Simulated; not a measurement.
# Is ZrWN2 (ZrN-WN rocksalt ordered along 111) a stable metal?, part 2 of 3

The plan: relax ZrWN2 (ZrN-WN rocksalt ordered along 111), check its phonons, and, if the lattice is stable, compute its Eliashberg function and ρ(T).

DFT LDA, scalar-relativistic, plane waves, PAW.

So far. Step 3 (Relaxation): The largest force is now 0.0016 eV/Å and the largest stress component 0.020 GPa. Step 4 (Tight relaxation): The largest force is now 3.2e-4 eV/Å and the largest stress component 0.0012 GPa, small enough for phonons. The relaxed cell has a = 3.124, c = 15.001 Å (conventional setting).

The structure was built from a prototype and need not be the compound's stable phase.

## 5. Lattice stability: q 2×2×2, k 6×6×6

Before any scattering is computed, the phonons show whether the structure is a minimum.

Contents of input.yaml:

```yaml
crystal:
  lattice:
    - [4.3594030467, 2.1506594504, 2.1506594504]
    - [2.1506594504, 4.3594030467, 2.1506594504]
    - [2.1506594504, 2.1506594504, 4.3594030467]
  atoms:
    - { symbol: Zr, position: [0.0, 0.0, 0.0] }
    - { symbol: W, position: [0.5, 0.5, 0.5] }
    - { symbol: "N", position: [0.2460330916, 0.2460330916, 0.2460330916] }
    - { symbol: "N", position: [0.7539669084, 0.7539669084, 0.7539669084] }
kpoints:
  mp_grid: { grid: [6, 6, 6] }
hamiltonian:
  xc: lda
scf:
  occupations: { method: methfessel_paxton, width: 0.2 }
output:
  eigenvalues: true
phonons:
  method: dfpt
  qmesh: [2, 2, 2]
  temperatures: { t_max: 1000, t_step: 50 }
  qpath:
    path:
      - [[0.0, 0.0, 0.0], [0.5, 0.5, 0.5], [0.81165324, 0.18834676, 0.5]]
      - [[0.5, -0.18834676, 0.18834676], [0.5, 0.0, 0.0], [0.0, 0.0, 0.0], [0.34417338, -0.34417338, 0.0]]
      - [[0.65582662, 0.0, 0.34417338], [0.5, 0.0, 0.5], [0.0, 0.0, 0.0]]
    npoints: 10
```

Started as:

```console
$ dft run input.yaml --threads 4 --pin off --max-ram 16384MiB --backend cpu --events-out ev --progress --plain --runs-dir out
```

Numbers of over 12 decimals in the logs are rounded to 6 here.

What it wrote:

```text
Warning: phonons: the dynamical matrix that this run interpolates holds no multipole term above the dipole-dipole one, and a site of this crystal is no centre of inversion, so its interpolated transverse optical and acoustic branches and sound speeds can stay off near Gamma, and the density of states and the thermodynamics with them. What a run solves at a wave vector of phonons.qpoints, Gamma apart, where the deck admits one, is free of this, and under fd what a larger phonons.supercell samples
[...]
Crystal: 4 atoms, lattice volume = 42.252 Å³
Basis set: ecut = 420 eV, 821 PW (Γ), exchange–correlation on 72×72×72 points (8 copies of the dense FFT grid, shifted against one another)
Bands: 22, of which v1, the nominal top of the filled ones, is band 18 counted from 1 (17 counted from 0)
Symmetry: 12 space group operations
k-points: 32 of 216
[...]
SCF iter   1: F=—  HF=-14959.231980 eV  |F-HF|=—  |Δ(HF+E_count)|=         —  Δρ=8.82e-3  dr2=3.04e-2  ethr=1.77e-3  ⟨swp⟩=5.0  Hψ=6761  notcnv=0
automatic band count: the SCF goes on with 26 bands, as 22 were too few: they end inside the smearing window of the response
[...]
SCF iter   2: F=—  HF=-14959.227321 eV  |F-HF|=—  |Δ(HF+E_count)|=   4.66e-3  S|Δr|=    0.00e0  Δρ=4.63e-3  dr2=8.23e-3  ethr=8.45e-5  ⟨swp⟩=1.0  Hψ=1088  notcnv=0
[...]
SCF iter   8: F=-14959.225484 eV  HF=-14959.225484 eV  |F-HF|=0.00e0  |Δ(HF+E_count)|=  1.27e-11  S|Δr|=    0.00e0  Δρ=7.68e-8  dr2=5.41e-12  ethr=1.00e-12  ⟨swp⟩=9.4  Hψ=3712  notcnv=0
SCF 1 converged in 8 iterations: F = -14959.225484 eV  dr2 = 5.41e-12
[...]
SCF iter   1: F=—  HF=-14959.225483 eV  |F-HF|=—  |Δ(HF+E_count)|=         —  Δρ=1.89e-7  dr2=2.93e-11  ethr=3.78e-8  ⟨swp⟩=3.2  Hψ=5345  notcnv=0
eigensolver tolerance schedule: the retry pair's looser diagonalisation over-reported the residual by 464094.70 of it (diagonalisation noise at an unbounded share of the residual, at the tolerance the schedule requests for it); recorded, not acted on — ethr = c·dr2/N_el stays at c = 1.0e-1
[...]
SCF iter   2: F=—  HF=-14959.225484 eV  |F-HF|=—  |Δ(HF+E_count)|=   8.07e-7  S|Δr|=    0.00e0  Δρ=1.03e-7  dr2=3.62e-12  ethr=1.00e-12  ⟨swp⟩=3.3  Hψ=3211  notcnv=0
SCF iter   3: F=-14959.225484 eV  HF=-14959.225484 eV  |F-HF|=3.64e-12  |Δ(HF+E_count)|=  5.46e-12  S|Δr|=    0.00e0  Δρ=6.69e-8  dr2=1.64e-12  ethr=1.00e-12  ⟨swp⟩=1.0  Hψ=1536  notcnv=0
SCF 2 converged in 3 iterations: F = -14959.225484 eV  dr2 = 1.64e-12
phonons: the bands overlap, so this run is a metal and interpolates without the dipole-dipole term. If the crystal is really an insulator or semiconductor, its LO-TO splitting is missing
NSCF: frozen V_eff on 32 k-points
[...]
DFPT response loops at q = (0, 0, 0) (fractional): preconditioner auto → Kerker (q_TF=auto, 2.656 Å⁻¹) (partly filled bands, converged f_vac=0.000); β = 1.00, the filter's whole step (`scf.mixing.beta` (0.50) is not read by the response loops under this deck's `scf.mixing.preconditioner`; to damp them name `kerker` or `kerker_dos`, under which they read `scf.mixing.beta`, and type it under 1.00, their step now; both keys bind the ground state too); Broyden in place of MSR1
[...]
SCF converged after 8 iterations
Stability not checked: this state was not tested for a lower state beside it, because cold or Methfessel-Paxton smearing, or corrected tetrahedra, fill the levels in a way that the test cannot read (fill_not_monotonic; see scf.lower_state_search)
Free energy (F): -14959.225484 eV
[...]
Internal energy: -14959.226201 eV  (E = F + TS)
E sigma→0 (E₀):  -14959.225663 eV
Entropy (-TS):   0.000717 eV (0.179 meV/atom)
Fermi energy:    21.007866 eV
[...]
--- Band table (eV; the first three rows and the last of 32) ---
  k-point 0: bands = [... 14 lower, 17.4844, 17.6304, 18.7202, 18.7202, 19.2129, 21.1697, 21.1697, 22.9878, ... 4 higher]
  k-point 1: bands = [... 14 lower, 16.4174, 16.4384, 18.7258, 20.0567, 20.4437, 21.9142, 21.9764, 22.8036, ... 4 higher]
  k-point 2: bands = [... 14 lower, 15.3462, 15.4906, 18.5976, 20.6222, 21.4560, 21.9885, 23.5582, 23.6330, ... 4 higher]
  k-point 31: bands = [... 14 lower, 15.5052, 15.5052, 19.6312, 19.6312, 20.0133, 20.8960, 21.7246, 21.7246, ... 4 higher]
--- Phonons (Γ-DFPT): 3 representative perturbations + reference (Σ response iterations 9) ---
  ASR residual: 1.560e-5 → 0.000e0 eV/Å²; symmetrization residual: 2.022e-6 eV/Å²
  ASR residual per site (eV/Å²): 1.56e-5 9.63e-6 3.04e-6 3.04e-6
  Γ frequencies (cm⁻¹): 0.00 0.00 0.00 130.14 130.14 168.10 402.86 465.33 465.33 503.27 579.39 579.39
--- Phonons (arbitrary-q DFPT): 4 irreducible q on the 2×2×2 mesh ---
  q = [0.0000, 0.0000, 0.0000] (star 1, of the zone-centre solve; hermiticity 3.22e-7, symmetrization 6.09e-14): -0.00 -0.00 0.00 130.14 130.14 168.10 402.86 465.33 465.33 503.27 579.39 579.39
  q = [0.0000, 0.0000, -0.5000] (star 3, 6 solved perturbations in 540 linear systems a pass and spin channel, the states on 112 of 216 k-point pairs; hermiticity 1.44e-5, symmetrization 7.20e-6): -125.73 -120.22 34.39 127.18 130.86 188.08 472.94 520.18 520.59 526.75 537.48 563.70
[...]
q = [-0.5000, -0.5000, -0.5000] (star 1, 3 solved perturbations on 68 of 216 k-point pairs; hermiticity 4.11e-5, symmetrization 2.05e-5): 99.50 99.50 135.07 135.07 135.92 205.80 489.80 549.60 549.60 554.63 554.63 574.05
  sum rule: each row above includes the acoustic sum rule's correction from the zone centre's row sums; it moved no ω² by more than (0.27 cm⁻¹)²
  mesh force constants: q→R imaginary residual 4.37e-17; ASR residual 1.560e-5 → 0.000e0 eV/Å²; symmetrization residual 1.599e-14 eV/Å²
  interpolated dispersion: 73 rows × 12 modes
  density of states and harmonic sums: on the 24×24×24 q-mesh, interpolated from the force constants of a 2×2×2 supercell (no non-analytic term)
  largest difference from the sums on the solved wave vectors: F 3.60e-2 eV, S 5.12e-5 and C_V 1.53e-5 eV/K
  zero-point energy: 0.225078 eV/cell   skipped modes (ω ≤ 0): 3065, of them read as no rigid motion or as one in doubt: 3062 (2.425e0 modes/cell left out, lowest -252.88 cm⁻¹)   left out of the sums: 2.02e-1 of the cell's modes: C_V's classical limit lies that fraction below 3 k_B per atom; for a crystal, a wire or a layer, F and S can be off by more, and a phonons.interpolated_qmesh denser along its periods is the remedy for the sampling
```

The job ended after 75 s (4 threads of Arm Neoverse V1, shared host; peak memory 0.69 GiB; 4.8 min of CPU time).

The column dr2 measures how far the density is from self-consistency, as an energy; F and HF (Harris–Foulkes) agree once it is small.

Numbers from this step:

| Quantity | Value |
| --- | --- |
| share of imaginary modes in the plain interpolation between solved wavevectors | 0.2025 |
| highest frequency, solved or plainly interpolated | 579.4 cm⁻¹ |

Solved on the 2×2×2 mesh alone; all other wavevectors are interpolated. The phonon branches at the labelled points (cm⁻¹):

| point | branch 1 | branch 2 | branch 3 | branch 4 | branch 9 | branch 10 | branch 11 | branch 12 |
| --- | --- | --- | --- | --- | --- | --- | --- | --- |
| Γ | 0 | 0 | 0 | 130 | 465 | 503 | 579 | 579 |
| halfway | 71 | 71 | 102 | 133 | 498 | 540 | 577 | 577 |
| T | 100 | 100 | 135 | 135 | 550 | 555 | 555 | 574 |
| halfway | -96 | -77 | 76 | 143 | 535 | 535 | 546 | 550 |
| H2 | -175 | -158 | -96 | 111 | 516 | 518 | 531 | 531 |
| jump to H0 | -175 | -158 | -96 | 111 | 516 | 518 | 531 | 531 |
| halfway | -156 | -136 | -97 | 129 | 519 | 526 | 535 | 546 |
| L | -126 | -120 | 34 | 127 | 521 | 527 | 538 | 564 |
| halfway | -109 | -66 | 65 | 125 | 506 | 512 | 544 | 550 |
| Γ | 0 | 0 | 0 | 130 | 465 | 503 | 579 | 579 |
| halfway | -131 | -115 | -43 | 135 | 504 | 526 | 531 | 538 |
| S0 | -188 | -137 | -107 | 114 | 516 | 519 | 527 | 536 |
| jump to S2 | -188 | -137 | -107 | 114 | 516 | 519 | 527 | 536 |
| halfway | -233 | -128 | -99 | 105 | 500 | 526 | 558 | 559 |
| F | -253 | -145 | -125 | 117 | 492 | 533 | 569 | 576 |
| halfway | -127 | -49 | 66 | 128 | 513 | 522 | 537 | 541 |
| Γ | 0 | 0 | 0 | 130 | 465 | 503 | 579 | 579 |

Lowest modes at the softest wavevector of the mesh. Modes at q = (0.000, 0.500, 0.500), with each element's share of the kinetic energy (negative means imaginary):

| mode | frequency (cm⁻¹) | Zr % | W % | N % |
| --- | --- | --- | --- | --- |
| 1 | -252.9 | 20 | 59 | 21 |
| 2 | -145.0 | 9 | 82 | 10 |
| 3 | -125.0 | 24 | 65 | 11 |
| 4 | 116.9 | 52 | 46 | 2 |
| 5 | 162.9 | 85 | 12 | 2 |
| 6 | 224.8 | 83 | 15 | 2 |

Displacements in mode 1 (-252.9 cm⁻¹), the largest set to 1, in the home cell:
```
Zr1 -0.54 -0.04 -0.04
W2  -0.65  0.02  0.02
N3  -1.00 -0.10 -0.10
N4  -1.00 -0.10 -0.10
```

Displacements in mode 6 (224.8 cm⁻¹), the largest set to 1, in the home cell:
```
Zr1  1.00 -0.88 -0.88
W2  -0.46  0.09  0.09
N3   0.40  0.21  0.21
N4   0.40  0.21  0.21
```

Among the solved wavevectors the lowest mode, translations apart, is -253 cm⁻¹, imaginary.

## 6. Phonons by linear response: q 3×3×3, k 9×9×9

An imaginary mode on so few k-points may come from the sampling, so the phonons are repeated with another q and k mesh.

Edit input.yaml of step 5 so:

```diff
@@ -11,3 +11,3 @@
 kpoints:
-  mp_grid: { grid: [6, 6, 6] }
+  mp_grid: { grid: [9, 9, 9] }
 hamiltonian:
@@ -20,3 +20,3 @@
   method: dfpt
-  qmesh: [2, 2, 2]
+  qmesh: [3, 3, 3]
   temperatures: { t_max: 1000, t_step: 50 }
```

What it wrote:

```text
[...]
Crystal: 4 atoms, lattice volume = 42.252 Å³
Basis set: ecut = 420 eV, 821 PW (Γ), exchange–correlation on 72×72×72 points (8 copies of the dense FFT grid, shifted against one another)
Bands: 22, of which v1, the nominal top of the filled ones, is band 18 counted from 1 (17 counted from 0)
Symmetry: 12 space group operations
k-points: 85 of 729
[...]
SCF iter   1: F=—  HF=-14959.267471 eV  |F-HF|=—  |Δ(HF+E_count)|=         —  Δρ=9.80e-3  dr2=4.04e-2  ethr=1.77e-3  ⟨swp⟩=5.0  Hψ=17964  notcnv=0
[...]
SCF iter   9: F=-14959.258747 eV  HF=-14959.258747 eV  |F-HF|=1.82e-12  |Δ(HF+E_count)|=  5.46e-12  S|Δr|=    0.00e0  Δρ=2.15e-8  dr2=3.36e-13  ethr=1.00e-12  ⟨swp⟩=8.9  Hψ=9238  notcnv=0
SCF 1 converged in 9 iterations: F = -14959.258747 eV  dr2 = 3.36e-13
[...]
SCF iter   3: F=-14959.258747 eV  HF=-14959.258747 eV  |F-HF|=5.46e-12  |Δ(HF+E_count)|=  3.64e-12  S|Δr|=    0.00e0  Δρ=5.23e-8  dr2=9.18e-13  ethr=1.00e-12  ⟨swp⟩=1.0  Hψ=4127  notcnv=0
SCF 2 converged in 3 iterations: F = -14959.258747 eV  dr2 = 9.18e-13
[...]
SCF converged after 9 iterations
[...]
Free energy (F): -14959.258747 eV
[...]
Internal energy: -14959.260165 eV  (E = F + TS)
E sigma→0 (E₀):  -14959.259101 eV
Entropy (-TS):   0.001419 eV (0.355 meV/atom)
Fermi energy:    21.017394 eV
[...]
--- Band table (eV; the first three rows and the last of 85) ---
  k-point 0: bands = [... 14 lower, 17.4719, 17.6190, 18.7282, 18.7282, 19.2115, 21.1749, 21.1749, 22.9808, ... 4 higher]
  k-point 1: bands = [... 14 lower, 16.8316, 16.9209, 18.8111, 19.4981, 19.8466, 21.5476, 22.1133, 22.8255, ... 4 higher]
  k-point 2: bands = [... 14 lower, 15.9899, 16.0345, 18.6420, 20.6092, 21.0415, 21.5387, 22.5087, 22.8038, ... 4 higher]
  k-point 84: bands = [... 14 lower, 15.4280, 15.6745, 18.7779, 19.8032, 20.2893, 21.7611, 22.1009, 22.4023, ... 4 higher]
[...]
ASR residual: 6.800e-6 → 0.000e0 eV/Å²; symmetrization residual: 1.579e-6 eV/Å²
  ASR residual per site (eV/Å²): 6.23e-6 4.13e-6 6.80e-6 6.80e-6
[...]
--- Phonons (arbitrary-q DFPT): 6 irreducible q on the 3×3×3 mesh ---
[...]
interpolated dispersion: 73 rows × 12 modes
[...]
```

The job ended after 10 min (4 threads; peak memory 2.1 GiB).

This step gave:

- share of imaginary modes in the plain interpolation between solved wavevectors: 0.1973
- highest frequency, solved or plainly interpolated: 625.5 cm⁻¹

Solved on the 3×3×3 mesh alone; all other wavevectors are interpolated. The phonon branches at the labelled points (cm⁻¹):

| point | branch 1 | branch 2 | branch 3 | branch 4 | branch 9 | branch 10 | branch 11 | branch 12 |
| --- | --- | --- | --- | --- | --- | --- | --- | --- |
| Γ | 0 | 0 | 0 | 131 | 470 | 556 | 577 | 577 |
| halfway | 67 | 67 | 98 | 135 | 504 | 560 | 575 | 575 |
| T | 95 | 95 | 122 | 135 | 554 | 556 | 556 | 566 |
| halfway | -148 | -55 | 100 | 157 | 482 | 569 | 600 | 606 |
| H2 | -212 | -140 | -84 | 116 | 485 | 579 | 589 | 590 |
| jump to H0 | -212 | -140 | -84 | 116 | 485 | 579 | 589 | 590 |
| halfway | -210 | -143 | -49 | 143 | 498 | 557 | 590 | 615 |
| L | -111 | -69 | 90 | 122 | 524 | 534 | 535 | 563 |
| halfway | -184 | -76 | 71 | 134 | 484 | 577 | 589 | 601 |
| Γ | 0 | 0 | 0 | 131 | 470 | 556 | 577 | 577 |
| halfway | -181 | -150 | -48 | 113 | 494 | 578 | 584 | 618 |
| S0 | -225 | -139 | -88 | 120 | 485 | 581 | 582 | 605 |
| jump to S2 | -225 | -139 | -88 | 120 | 485 | 581 | 582 | 605 |
| halfway | -197 | -122 | -98 | 112 | 495 | 564 | 569 | 588 |
| F | -193 | -124 | -120 | 117 | 497 | 557 | 580 | 581 |
| halfway | -119 | -55 | 36 | 118 | 517 | 562 | 568 | 579 |
| Γ | 0 | 0 | 0 | 131 | 470 | 556 | 577 | 577 |

Lowest modes at the softest wavevector of the mesh. Modes at q = (0.000, 0.333, -0.333), with each element's share of the kinetic energy (negative means imaginary):

| mode | frequency (cm⁻¹) | Zr % | W % | N % |
| --- | --- | --- | --- | --- |
| 1 | -229.6 | 22 | 55 | 23 |
| 2 | -143.4 | 3 | 83 | 14 |
| 3 | -92.1 | 6 | 86 | 7 |
| 4 | 122.5 | 72 | 25 | 3 |
| 5 | 190.2 | 78 | 16 | 6 |
| 6 | 192.1 | 90 | 5 | 6 |

Displacements in mode 1 (-229.6 cm⁻¹), the largest set to 1, in the home cell (x, y, z of the real part, then of the imaginary part):
```
Zr1  0.42  0.35  0.35  0.00  0.00  0.00
W2   0.61 -0.27 -0.27  0.00  0.00  0.00
N3   1.00  0.04  0.04  0.00  0.47 -0.47
N4   1.00  0.04  0.04  0.00 -0.47  0.47
```

Displacements in mode 4 (122.5 cm⁻¹), the largest set to 1, in the home cell (x, y, z of the real part, then of the imaginary part):
```
Zr1  0.09  1.00  1.00  0.00  0.00  0.00
W2  -0.30  0.36  0.36  0.00  0.00  0.00
N3  -0.15 -0.23 -0.23  0.00  0.29 -0.29
N4  -0.15 -0.23 -0.23  0.00 -0.29  0.29
```

The modes has structure finer than the step of the table below, so its rows give means over 20 cm⁻¹, whole bins alone (the curve runs from -253 to 654 cm⁻¹). Peaks (cm⁻¹: height): N 454.5: 0.0461, 488.7: 0.0386, 574.3: 0.0552; W -133.5: 0.0137, -82.1: 0.0149, 123.4: 0.00841, 448.8: 0.00419; Zr 163.4: 0.0317, 209.0: 0.0188, 448.8: 0.00419.

Phonopy on the run's constants, 21x21x21 mesh, Gaussian sigma 6.5 cm⁻¹. The modes by wavenumber; means over each step; values in 1/cm⁻¹/cell:

| wavenumber (cm⁻¹) | N | W | Zr |
| --- | --- | --- | --- |
| -240 | 4.1e-4 | 9.2e-4 | 4.2e-4 |
| -220 | 0.00102 | 0.00256 | 0.00114 |
| -200 | 0.00171 | 0.00492 | 0.00208 |
| -180 | 0.00161 | 0.00554 | 0.00203 |
| -160 | 0.00197 | 0.00870 | 0.00212 |
| -140 | 0.00233 | 0.0131 | 0.00237 |
| -120 | 0.00160 | 0.0112 | 0.00179 |
| -100 | 0.00112 | 0.00992 | 0.00136 |
| -80 | 0.00130 | 0.0137 | 0.00153 |
| -60 | 7.9e-4 | 0.00869 | 0.00111 |
| -40 | 4.3e-4 | 0.00481 | 7.0e-4 |
| -20 | 1.9e-4 | 0.00229 | 3.6e-4 |
| 0 | 6.4e-5 | 8.3e-4 | 1.2e-4 |
| 20 | 1.4e-4 | 0.00194 | 2.5e-4 |
| 40 | 2.6e-4 | 0.00412 | 4.8e-4 |
| 60 | 3.0e-4 | 0.00624 | 5.3e-4 |
| 80 | 2.6e-4 | 0.00703 | 3.8e-4 |
| 100 | 3.0e-4 | 0.00698 | 0.00205 |
| 120 | 7.2e-4 | 0.00809 | 0.0140 |
| 140 | 0.00101 | 0.00580 | 0.0228 |
| 160 | 0.00129 | 0.00525 | 0.0295 |
| 180 | 9.1e-4 | 0.00342 | 0.0183 |
| 200 | 9.6e-4 | 0.00233 | 0.0169 |
| 220 | 8.3e-4 | 0.00198 | 0.0139 |
| 240 | 8.1e-5 | 2.5e-4 | 0.00147 |
| 260 | 0 | 0 | 1.2e-6 |
| 280 | 0 | 0 | 0 |
| 300 | 0 | 0 | 0 |
| 320 | 0 | 0 | 0 |
| 340 | 0 | 0 | 0 |
| 360 | 0 | 0 | 0 |
| 380 | 2.0e-6 | 0 | 0 |
| 400 | 1.5e-4 | 2.3e-6 | 1.5e-5 |
| 420 | 0.00164 | 1.2e-4 | 1.7e-4 |
| 440 | 0.0239 | 0.00226 | 0.00240 |
| 460 | 0.0374 | 0.00308 | 0.00284 |
| 480 | 0.0338 | 0.00202 | 0.00206 |
| 500 | 0.0279 | 0.00130 | 0.00140 |
| 520 | 0.00682 | 2.6e-4 | 2.2e-4 |
| 540 | 0.00757 | 3.4e-5 | 3.1e-4 |
| 560 | 0.0361 | 6.0e-5 | 0.00130 |
| 580 | 0.0518 | 1.0e-4 | 0.00120 |
| 600 | 0.0383 | 5.8e-5 | 3.5e-4 |
| 620 | 0.0126 | 1.1e-5 | 4.4e-5 |
| 640 | 6.0e-4 | 0 | 3.5e-7 |

No LO-TO term; unit eigenvectors of the mass-weighted matrix. The modes at Γ (shares of kinetic energy by element, %):

| mode | frequency (cm⁻¹) | symmetry | Zr % | W % | N % |
| --- | --- | --- | --- | --- | --- |
| 1 | 0.0 | unnamed | 30 | 61 | 9 |
| 2 | 0.0 | unnamed | 30 | 61 | 9 |
| 3 | 0.0 | unnamed | 30 | 61 | 9 |
| 4 | 131.4 | Eu | 64 | 36 | 1 |
| 5 | 131.4 | Eu | 64 | 36 | 1 |
| 6 | 163.5 | A2u | 60 | 37 | 3 |
| 7 | 400.3 | A2u | 10 | 2 | 88 |
| 8 | 469.5 | Eu | 6 | 4 | 90 |
| 9 | 469.5 | Eu | 6 | 4 | 90 |
| 10 | 556.5 | A1g | 0 | 0 | 100 |
| 11 | 577.1 | Eg | 0 | 0 | 100 |
| 12 | 577.1 | Eg | 0 | 0 | 100 |

Displacements in mode 4 (131.4 cm⁻¹), the largest set to 1:
```
Zr1 -0.03 -0.97  1.00
W2   0.01  0.51 -0.53
N3  -0.01 -0.19  0.20
N4  -0.01 -0.19  0.20
```

Displacements in mode 6 (163.5 cm⁻¹), the largest set to 1:
```
Zr1  1.00  1.00  1.00
W2  -0.55 -0.55 -0.55
N3   0.38  0.38  0.38
N4   0.38  0.38  0.38
```

Among the solved wavevectors the lowest mode, translations apart, is -230 cm⁻¹, imaginary.

(Continued in part 3 of 3.)

[Logs are printed without paths, hosts, clocks, repeated set-up lines and the standing remarks that a program may print on its own settings, such as how far it seeks lower states.]

[Hosts, paths, dates, database ids (printed as entryN), source tags and the programs' standing remarks are cut or masked in the printed files.]
